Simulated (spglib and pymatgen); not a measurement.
**SbI(ClF3)2 in Cmce**

```cif
data_Cl16F48I8Sb8
_chemical_formula_sum 'Sb8 I8 Cl16 F48'
_space_group_name_H-M_alt 'Cmce'
_space_group_IT_number 64
_space_group_name_Hall '-C 2ac 2'
_cell_length_a 10.93100
_cell_length_b 12.27426
_cell_length_c 13.24702
_cell_angle_alpha 90.000
_cell_angle_beta 90.000
_cell_angle_gamma 90.000
loop_
_atom_site_label
_atom_site_type_symbol
_atom_site_symmetry_multiplicity
_atom_site_Wyckoff_symbol
_atom_site_fract_x
_atom_site_fract_y
_atom_site_fract_z
_atom_site_occupancy
Sb1 Sb 8 f 0.00000 0.29466 0.44176 1
I1 I 8 e 0.25000 0.09236 0.25000 1
Cl1 Cl 16 g 0.16366 0.46866 0.14066 1
F1 F 16 g 0.12411 0.24049 0.34755 1
F2 F 8 f 0.00000 0.42915 0.36984 1
F3 F 16 g 0.12620 0.15709 0.03049 1
F4 F 8 f 0.00000 0.34585 0.00497 1
```

**Question.** How many optical modes are there at Γ, of which symmetry, and which show in IR and Raman spectra?

**Answer.** Point group mmm, 40 atoms in the primitive cell, 120 modes. Γ = 16Ag + 14B1g + 13B2g + 17B3g + 13Au + 17B1u + 16B2u + 14B3u. Acoustic: B1u + B2u + B3u. IR active: 16B1u + 15B2u + 13B3u. Raman active: 16Ag + 14B1g + 13B2g + 17B3g. Silent: 13Au. (Labels as in phonopy's character tables, standard setting.)

The structure is the DFT-relaxed one (GGA, GGA+U or r2SCAN) of Materials Project entry mp-560789. Worked out with spglib and pymatgen to 0.01 Å.
